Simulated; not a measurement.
A thermal frame of Ta (bcc), cell Ta54, begun in the crystal structure [in the run: it stayed crystalline; mean temperature 1651 K (target 1640 K); density 15.78 g/cm³, volume +6 % from the start crystal's; mean pressure -0.6 GPa against a target of 0], from MD with PBE at 1640 K. These are PBE (plane waves, PAW) values and carry that method's errors.

```
Quantity                                           Value
-----------------  -------------------------------------
plane-wave cutoff                                 420 eV
k-points                      one point, (1/4, 1/4, 1/4)
Fermi-Dirac width                               0.141 eV
spin               not polarised; no spin-orbit coupling
```

A check of the k-sampling: on the last frame of the same run a denser mesh moved the PBE forces by 0.070 eV/Å rms, the static pressure by 0.23 GPa and the free energy by 3 meV/atom.

```
CELL_PARAMETERS angstrom
     10.09312     0.00000     0.00000
      0.00000    10.09312     0.00000
      0.00000     0.00000    10.09312
ATOMIC_POSITIONS crystal
  Ta 0.98487 0.01599 0.96714
  Ta 0.13103 0.17765 0.12432
  Ta 0.97147 0.01210 0.30589
  Ta 0.13519 0.17218 0.47764
  Ta 0.97729 0.00557 0.64758
  Ta 0.13383 0.18802 0.78696
  Ta 0.98082 0.35155 0.96478
  Ta 0.14031 0.50297 0.13714
  Ta 0.94633 0.33347 0.31044
  Ta 0.14058 0.49921 0.44303
  Ta 0.96533 0.33967 0.62116
  Ta 0.13378 0.51079 0.79331
  Ta 0.96089 0.69666 0.97833
  Ta 0.14617 0.83242 0.13811
  Ta 0.97373 0.66925 0.30271
  Ta 0.12795 0.85817 0.43973
  Ta 0.98796 0.66316 0.66152
  Ta 0.16301 0.82331 0.82123
  Ta 0.29714 0.03092 0.95556
  Ta 0.47555 0.17147 0.12966
  Ta 0.33377 0.98522 0.27680
  Ta 0.48891 0.16250 0.48076
  Ta 0.30782 0.01127 0.65166
  Ta 0.47168 0.17826 0.79554
  Ta 0.29241 0.34249 0.96388
  Ta 0.48390 0.50764 0.13852
  Ta 0.31616 0.35195 0.27900
  Ta 0.49163 0.49130 0.44871
  Ta 0.31059 0.33569 0.61119
  Ta 0.46073 0.46513 0.78849
  Ta 0.29937 0.65738 0.97989
  Ta 0.48368 0.81356 0.13725
  Ta 0.31012 0.65356 0.28317
  Ta 0.45284 0.82741 0.49772
  Ta 0.30042 0.66110 0.59835
  Ta 0.45472 0.81700 0.78485
  Ta 0.63557 0.00266 0.96765
  Ta 0.82535 0.16075 0.11964
  Ta 0.64588 0.99886 0.28787
  Ta 0.76889 0.17075 0.43215
  Ta 0.66792 0.99551 0.64654
  Ta 0.82340 0.18711 0.79206
  Ta 0.64286 0.33007 0.96878
  Ta 0.79430 0.48691 0.13980
  Ta 0.65293 0.32624 0.28860
  Ta 0.81284 0.50362 0.45596
  Ta 0.64287 0.32142 0.64090
  Ta 0.78420 0.51351 0.81784
  Ta 0.62876 0.66387 0.95156
  Ta 0.79240 0.84004 0.13488
  Ta 0.62077 0.69069 0.32176
  Ta 0.81492 0.84126 0.47455
  Ta 0.66036 0.70557 0.64016
  Ta 0.81573 0.87612 0.83313
```

### Question
Give the forces on atoms 6, 11, 13, 16, 26, 27, 30, 37, 41, 52 (eV/Å), the static pressure (no kinetic part).

### Answer

```json
[
 {"atom": "Ta6", "Fx Fy Fz": "0.356 -0.196 0.279"},
 {"atom": "Ta11", "Fx Fy Fz": "0.435 1.094 0.088"},
 {"atom": "Ta13", "Fx Fy Fz": "0.549 -2.132 0.135"},
 {"atom": "Ta16", "Fx Fy Fz": "1.538 -1.411 1.933"},
 {"atom": "Ta26", "Fx Fy Fz": "-0.270 -0.984 -1.093"},
 {"atom": "Ta27", "Fx Fy Fz": "-0.076 -1.908 1.427"},
 {"atom": "Ta30", "Fx Fy Fz": "0.740 2.623 0.507"},
 {"atom": "Ta37", "Fx Fy Fz": "-0.683 0.972 0.287"},
 {"atom": "Ta41", "Fx Fy Fz": "-1.963 1.082 -0.461"},
 {"atom": "Ta52", "Fx Fy Fz": "1.003 -0.047 -0.475"}
]
```
static pressure (no kinetic part): -1.29 GPa
